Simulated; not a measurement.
# What Sn2Ge (model cell, started as cuprite) distorts into, part 2 of 2

Which phase does Sn2Ge (model cell, started as cuprite) fall into along its unstable mode, and how much energy does it gain?

DFT LDA, scalar-relativistic, plane waves, PAW.

So far, highest frequency on the path or at a solved wavevector (cm⁻¹): step 2 (response at finite wavevector) 256. Also lowest frequency on the path (cm⁻¹): step 2 -103.

The structure was built from a prototype and need not be the compound's stable phase.

## (5) Energy along the mode, all amplitudes (two of the runs are shown above)

An imaginary frequency means negative curvature, so the energy should fall and then rise again as anharmonic terms take over.

Numbers from this step:

| Item | Value |
| --- | --- |
| depth at the lowest point sampled | 299.1 meV/atom |
| largest atomic shift at that point | 0.6 Å |

The energy from the parent by largest atomic shift:

```tsv
largest atomic shift (Å)	energy from the parent (meV/atom)
0.000	0
0.040	-1.82
0.080	-7.21
0.140	-21.9
0.220	-53.5
0.320	-111
0.450	-204
0.600	-299
```

Displacement at unit largest shift by atom:

```tsv
atom	x (Å)	y (Å)	z (Å)	size
Ge1	0.000	0.000	0.000	0.000
Ge2	0.000	0.000	0.000	0.000
Ge3	0.000	0.000	0.000	0.000
Ge4	0.000	0.000	0.000	0.000
Sn5	0.707	-0.707	0.000	1.000
Sn6	-0.707	0.707	0.000	1.000
Sn7	-0.707	0.707	0.000	1.000
Sn8	0.707	-0.707	0.000	1.000
Sn9	-0.707	-0.707	0.000	1.000
Sn10	0.707	0.707	0.000	1.000
Sn11	0.707	0.707	0.000	1.000
Sn12	-0.707	-0.707	0.000	1.000
```

The lowest of the steps tried is the last one, at 0.6 Å, 299 meV/atom below the parent; the bottom of the well need not coincide with a step.

## (6) Relaxing from the distorted cell

Starting from the lowest point found, all atoms and the cell are let go, so that strain and other modes of the same symmetry can join in.

The input, input.yaml:

```yaml
crystal:
  lattice:
    - [5.87551948, 0.0, 0.0]
    - [0.0, 5.87551948, 0.0]
    - [0.0, 0.0, 11.75103896]
  atoms:
    - { symbol: Ge, position: [0.0, 0.0, 0.5] }
    - { symbol: Ge, position: [0.0, 0.0, 0.0] }
    - { symbol: Ge, position: [0.5, 0.5, 0.25] }
    - { symbol: Ge, position: [0.5, 0.5, 0.75] }
    - { symbol: Sn, position: [0.3222087758, 0.1777912242, 0.125] }
    - { symbol: Sn, position: [0.1777912242, 0.3222087758, 0.625] }
    - { symbol: Sn, position: [0.6777912242, 0.8222087758, 0.125] }
    - { symbol: Sn, position: [0.8222087758, 0.6777912242, 0.625] }
    - { symbol: Sn, position: [0.6777912242, 0.1777912242, 0.375] }
    - { symbol: Sn, position: [0.8222087758, 0.3222087758, 0.875] }
    - { symbol: Sn, position: [0.3222087758, 0.8222087758, 0.375] }
    - { symbol: Sn, position: [0.1777912242, 0.6777912242, 0.875] }
kpoints:
  mp_grid: { grid: [6, 6, 4] }
hamiltonian:
  xc: lda
scf:
  occupations: { method: methfessel_paxton, width: 0.2 }
output:
  forces: true
  stress: true
  eigenvalues: true
relax:
  adjacent_minimum: "off"
  f_tol: 0.002
  max_steps: 120
  cell: { stress_tol: 0.03 }
```

Launch:

```bash
$ dft run input.yaml --threads 8 --pin off --max-ram 14336MiB --backend cpu --events-out ev --progress --plain --runs-dir out
```

Numbers of over 12 decimals in the logs are rounded to 6 here.

The log of the run:

```text
[...]
Crystal: 12 atoms, lattice volume = 405.666 Å³
Basis set: ecut = 420 eV, 7891 PW (Γ)
Bands: 101, of which v1, the nominal top of the filled ones, is band 84 counted from 1 (83 counted from 0)
Symmetry: 8 space group operations
[...]
k-points: 30 of 144 (time reversal used)
[...]
SCF iter   1: F=—  HF=-63893.213187 eV  |F-HF|=—  |Δ(HF+E_count)|=         —  Δρ=5.26e-3  dr2=9.71e-2  ethr=1.77e-3  ⟨swp⟩=6.7  Hψ=12716  notcnv=0
[...]
SCF iter   7: F=-63893.171970 eV  HF=-63893.171970 eV  |F-HF|=5.26e-8  |Δ(HF+E_count)|=   5.22e-8  S|Δr|=    0.00e0  Δρ=3.45e-6  dr2=6.13e-8  ethr=5.95e-11  ⟨swp⟩=11.6  Hψ=14918  notcnv=0
SCF 1 converged in 7 iterations: F = -63893.171970 eV  dr2 = 6.13e-8
[...]
relax step   1: F+E_penalty+E_count = -63893.17196967 eV  Δ(F+E_penalty+E_count) = +0.000e0 eV  max|allowed force component| = 6.655e-1 eV/Å  Δτ_max = 0.0000 Å  P = -1.180 GPa  Ω = 405.666 Å³  (7 SCF iters, dr2 threshold 1.00e-7 eV, accepted)
Crystal: 12 atoms, lattice volume = 388.848 Å³
Basis set: ecut = 420 eV, 7595 PW (Γ)
[...]
SCF iter   7: F=-63893.527074 eV  HF=-63893.527074 eV  |F-HF|=2.03e-8  |Δ(HF+E_count)|=   8.30e-8  S|Δr|=    0.00e0  Δρ=4.75e-6  dr2=1.23e-7  ethr=7.14e-10  ⟨swp⟩=7.8  Hψ=12694  notcnv=0
SCF 2 converged in 7 iterations: F = -63893.527074 eV  dr2 = 1.23e-7
relax step   2: F+E_penalty+E_count = -63893.52707397 eV  Δ(F+E_penalty+E_count) = -3.551e-1 eV  max|allowed force component| = 1.406e0 eV/Å  Δτ_max = 0.1949 Å  P = +2.130 GPa  Ω = 388.848 Å³  energy of the carried Pulay correction = +2.475e-3 eV  (7 SCF iters, dr2 threshold 1.20e-6 eV, accepted)
Crystal: 12 atoms, lattice volume = 392.368 Å³
Basis set: ecut = 420 eV, 7637 PW (Γ)
[...]
SCF iter   6: F=-63894.588322 eV  HF=-63894.588322 eV  |F-HF|=1.10e-7  |Δ(HF+E_count)|=   5.77e-6  S|Δr|=    0.00e0  Δρ=1.45e-5  dr2=5.30e-7  ethr=7.14e-10  ⟨swp⟩=6.3  Hψ=14906  notcnv=0
SCF 3 converged in 6 iterations: F = -63894.588322 eV  dr2 = 5.30e-7
[...]
relax step   3: F+E_penalty+E_count = -63894.58832216 eV  Δ(F+E_penalty+E_count) = -1.061e0 eV  max|allowed force component| = 3.004e-1 eV/Å  Δτ_max = 0.1944 Å  P = +1.263 GPa  Ω = 392.368 Å³  energy of the carried Pulay correction = +1.948e-3 eV  (6 SCF iters, dr2 threshold 1.20e-6 eV, accepted)
[...]
relax step   4: F+E_penalty+E_count = -63894.72022511 eV  Δ(F+E_penalty+E_count) = -1.319e-1 eV  max|allowed force component| = 2.871e-1 eV/Å  Δτ_max = 0.0846 Å  P = -0.527 GPa  Ω = 411.063 Å³  energy of the carried Pulay correction = -7.724e-4 eV  (6 SCF iters, dr2 threshold 1.20e-6 eV, accepted)
[...]
relax step   5: F+E_penalty+E_count = -63894.80575412 eV  Δ(F+E_penalty+E_count) = -8.553e-2 eV  max|allowed force component| = 1.498e-1 eV/Å  Δτ_max = 0.0881 Å  P = -0.291 GPa  Ω = 410.535 Å³  energy of the carried Pulay correction = -6.974e-4 eV  (6 SCF iters, dr2 threshold 1.20e-6 eV, accepted)
[...]
relax step   6: F+E_penalty+E_count = -63894.78912807 eV  Δ(F+E_penalty+E_count) = +1.663e-2 eV  max|allowed force component| = 2.181e-1 eV/Å  Δτ_max = 0.0717 Å  P = -0.160 GPa  Ω = 404.719 Å³  energy of the carried Pulay correction = +1.366e-4 eV  (5 SCF iters, dr2 threshold 1.20e-6 eV, rejected (line search))
[...]
relax step   7: F+E_penalty+E_count = -63894.83714012 eV  Δ(F+E_penalty+E_count) = -3.139e-2 eV  max|allowed force component| = 3.845e-2 eV/Å  Δτ_max = 0.0278 Å  P = -0.032 GPa  Ω = 406.703 Å³  energy of the carried Pulay correction = -1.493e-4 eV  (9 SCF iters, accepted)
[...]
relax step   8: F+E_penalty+E_count = -63894.83977584 eV  Δ(F+E_penalty+E_count) = -2.636e-3 eV  max|allowed force component| = 2.593e-3 eV/Å  Δτ_max = 0.0112 Å  P = -0.006 GPa  Ω = 405.842 Å³  energy of the carried Pulay correction = -2.539e-5 eV  (5 SCF iters, dr2 threshold 9.24e-8 eV, accepted)
[...]
relax step   9: F+E_penalty+E_count = -63894.83979674 eV  Δ(F+E_penalty+E_count) = -2.090e-5 eV  max|allowed force component| = 8.414e-4 eV/Å  Δτ_max = 0.0008 Å  P = -0.002 GPa  Ω = 405.780 Å³  energy of the carried Pulay correction = -1.634e-5 eV  (5 SCF iters, dr2 threshold 4.20e-10 eV, accepted)
[...]
SCF iter   6: F=-63894.839948 eV  HF=-63894.839948 eV  |F-HF|=2.91e-11  |Δ(HF+E_count)|=  1.46e-11  S|Δr|=    0.00e0  Δρ=1.53e-8  dr2=1.19e-12  ethr=1.00e-12  ⟨swp⟩=4.5  Hψ=8929  notcnv=0
SCF 10 converged in 6 iterations: F = -63894.839948 eV  dr2 = 1.19e-12
relax step  10: F+E_penalty+E_count = -63894.83994770 eV  Δ(F+E_penalty+E_count) = -1.510e-4 eV  max|allowed force component| = 9.450e-4 eV/Å  Δτ_max = 0.0000 Å  P = +0.000 GPa  Ω = 405.780 Å³  stress off target by 2.61e-3 GPa  SCF on the basis re-selected at this cell (its energy is not comparable with the rows above)  (6 SCF iters)
basis re-selected at this cell: Δ(F+E_penalty+E_count) = -1.510e-4 eV, ΔP = +0.002 GPa vs the last step (what re-selecting the basis moved, of the pressure what is left beyond the Pulay correction that the steps carried, after the strain that the cell walked since its last selection, with what the two solves' SCF thresholds leave and, on support functions, any second-order correction that the steps lacked; it is no measure of the basis error at this ecutwfc). The dense FFT grid was sized anew with the basis: this SCF ran on 40×40×81 points, the steps before it on 40×40×80, so part of this shift can come from that change (see relax.cell in the input reference). [rest of the remark cut]
SCF converged after 6 iterations
[...]
Free energy (F): -63894.839948 eV
[...]
Internal energy: -63894.848458 eV  (E = F + TS)
E sigma→0 (E₀):  -63894.842075 eV
Entropy (-TS):   0.008510 eV (0.709 meV/atom)
Fermi energy:    6.349005 eV
[...]
--- Forces (eV/Å), atoms counted from 1 ---
  atom   1  Ge     0.00000000     0.00000000    -0.00000000
  atom   2  Ge     0.00000000    -0.00000000     0.00000000
  atom   3  Ge     0.00000000     0.00000000     0.00000000
  atom   4  Ge    -0.00000000     0.00000000     0.00000000
  atom   5  Sn     0.00066458     0.00014914     0.00094500
  atom   6  Sn     0.00014914     0.00066458     0.00094500
  atom   7  Sn    -0.00066458    -0.00014914     0.00094500
  atom   8  Sn    -0.00014914    -0.00066458     0.00094500
  atom   9  Sn    -0.00066458     0.00014914    -0.00094500
  atom  10  Sn    -0.00014914     0.00066458    -0.00094500
  atom  11  Sn     0.00066458    -0.00014914    -0.00094500
  atom  12  Sn     0.00014914    -0.00066458    -0.00094500
  max |Σ_I F_I| component: 2.26e-17 eV/Å
--- Stress (GPa, compression-positive) ---
       -0.001294       0.000000       0.000000
        0.000000      -0.001294       0.000000
        0.000000       0.000000       0.002608
  P = ⅓ Tr σ = 0.0000 GPa (0.000 kbar)
--- Band table (eV; the first three rows and the last of 30) ---
  k-point 0: bands = [... 80 lower, 5.1403, 5.5399, 5.5399, 5.5782, 5.8074, 6.7531, 7.3420, 7.3420, ... 13 higher]
  k-point 1: bands = [... 80 lower, 5.2217, 5.5696, 5.6167, 5.6167, 6.1205, 6.9482, 7.4379, 7.4379, ... 13 higher]
  k-point 2: bands = [... 80 lower, 5.4111, 5.4111, 5.6820, 5.6820, 6.7436, 6.7436, 7.6068, 7.6068, ... 13 higher]
  k-point 29: bands = [... 80 lower, 5.7789, 5.7789, 6.2405, 6.2405, 6.5998, 6.5998, 8.3429, 8.3429, ... 13 higher]
--- Relaxed structure (9 steps of the walk, 8 accepted, 1 SCFs on fresh bases) ---
  F+E_penalty+E_count = -63894.83994770 eV   max|allowed force component| = 9.450e-4 eV/Å   (the final SCF, on the basis selected at the relaxed cell)
  cell:  # Å, volume = 405.7796 Å³
    - [5.802820, 0.0, 0.0]
    - [0.0, 5.802820, 0]
    - [0.0, 0, 12.050692]
  atoms:
    - { symbol: Ge, position: [0, -1.0456628272043755e-18, 0.5] }
    - { symbol: Ge, position: [0, -1.0456628272043791e-18, -1.4762298737002965e-19] }
    - { symbol: Ge, position: [0.5, 0.5, 0.25] }
    - { symbol: Ge, position: [0.5, 0.5, 0.75] }
    - { symbol: Sn, position: [0.294815, 0.136679, 0.150010] }
    - { symbol: Sn, position: [0.136679, 0.294815, 0.650010] }
    - { symbol: Sn, position: [0.705185, 0.863321, 0.150010] }
    - { symbol: Sn, position: [0.863321, 0.705185, 0.650010] }
    - { symbol: Sn, position: [0.705185, 0.136679, 0.349990] }
    - { symbol: Sn, position: [0.863321, 0.294815, 0.849990] }
    - { symbol: Sn, position: [0.294815, 0.863321, 0.349990] }
    - { symbol: Sn, position: [0.136679, 0.705185, 0.849990] }
```

Elapsed: 3.2 min, on 8 threads of Arm Neoverse V2, shared host; peak memory 2.2 GiB; 26 min of CPU time.

Step by step:

```tsv
step	energy less that of the first step (eV)	largest force component (eV/Å)	pressure (GPa)	volume (Å³)
1	0.0000	0.6655	-1.18	405.67
2	-0.3551	1.4062	2.13	388.85
3	-1.4164	0.3004	1.26	392.37
4	-1.5483	0.2871	-0.53	411.06
5	-1.6338	0.1498	-0.29	410.54
6	-1.6172	0.2181	-0.16	404.72
7	-1.6652	0.0385	-0.03	406.70
8	-1.6678	0.0026	-0.01	405.84
9	-1.6678	0.0008	0.00	405.78
10*	-1.6680	0.0009	0.00	405.78
```

Relaxation steps marked * repeat the geometry before them on a plane-wave basis chosen anew for their cell, so energy and pressure can jump there. Relaxation step 6 was tried and not accepted.

Forces are held to the 8 operations that the run works with; a distortion that breaks them can't arise in this run.

```tsv
conventional cell, symmetrised	before	after	change
a (Å)	5.876	5.803	-1.2 %
b (Å)	5.876	5.803	-1.2 %
c (Å)	11.751	12.051	+2.6 %
volume (Å³/atom)	33.81	33.81	+0.0 %
```

The atoms that moved most (Å, as changes of fractional coordinates times the final cell):

```tsv
atom	dx	dy	dz	length
Sn6	-0.239	-0.159	0.301	0.416
Sn12	-0.239	0.159	-0.301	0.416
Sn7	0.159	0.239	0.301	0.416
Sn9	0.159	-0.239	-0.301	0.416
Sn10	0.239	-0.159	-0.301	0.416
Sn8	0.239	0.159	0.301	0.416
Sn11	-0.159	0.239	-0.301	0.416
Sn5	-0.159	-0.239	0.301	0.416
```

Final coordinates:

```cif
data_structure
_symmetry_space_group_name_H-M 'P 1'
_symmetry_Int_Tables_number 1
_cell_length_a 5.8028
_cell_length_b 5.8028
_cell_length_c 12.0507
_cell_angle_alpha 90.000
_cell_angle_beta 90.000
_cell_angle_gamma 90.000
_cell_volume 405.78
loop_
_atom_site_label
_atom_site_type_symbol
_atom_site_fract_x
_atom_site_fract_y
_atom_site_fract_z
_atom_site_occupancy
Ge1 Ge 0.00000 0.00000 0.50000 1
Ge2 Ge 0.00000 0.00000 0.00000 1
Ge3 Ge 0.50000 0.50000 0.25000 1
Ge4 Ge 0.50000 0.50000 0.75000 1
Sn5 Sn 0.29482 0.13668 0.15001 1
Sn6 Sn 0.13668 0.29482 0.65001 1
Sn7 Sn 0.70518 0.86332 0.15001 1
Sn8 Sn 0.86332 0.70518 0.65001 1
Sn9 Sn 0.70518 0.13668 0.34999 1
Sn10 Sn 0.86332 0.29482 0.84999 1
Sn11 Sn 0.29482 0.86332 0.34999 1
Sn12 Sn 0.13668 0.70518 0.84999 1
```

Numbers from this step:

```yaml
pressure: 6.55e-6 GPa
```

The distorted start has space group P-42c; the relaxation ends in P-42c.

## (7) What came out

| Property | Result |
| --- | --- |
| unstable mode of the parent | q = (0, 0, -0.5), 90i cm⁻¹ |
| depth at the lowest point sampled | 299 meV/atom |
| largest atomic shift at that point | 0.6 Å |
| space group reached (within 0.01 Å) | P-42c |
| energy gained over the parent (first relaxation, on the mesh of the frozen mode) | 438 meV/atom |
| volume per atom, phase reached | 33.8 Å³ |

**Reading.** Along this mode the structure falls into P-42c, 438 meV/atom below the parent. At the parent's cell the well is 299.1 meV/atom deep on the steps tried, with its lowest point at a shift of 0.6 Å. That is the last step tried, so the steps alone don't bracket the bottom of the well. Relaxing atoms and cell changes the gain by +139.09 meV/atom against the lowest step (energies at zero smearing). The modes of the phase reached were not computed on this path. Of the 6 patterns followed to their end from this parent, this one ends 181 meV/atom above the lowest, Ibam. Each path keeps the symmetry of its pattern, so a lower phase may lie along a pattern not tried. With no gap, or one that is small against the smearing, the frequencies hang on the k mesh and the smearing, most of all near Kohn anomalies. Spin-orbit coupling is left out, which can matter for the heavy elements here. The starting cell was built on a prototype and not taken from a measurement, so the phase need not exist.

[Logs are printed without paths, hosts, clocks, repeated set-up lines and the standing remarks that a program may print on its own settings, such as how far it seeks lower states.]

[Hosts, paths, dates, database ids (printed as entryN), source tags and the programs' standing remarks are cut or masked in the printed files.]
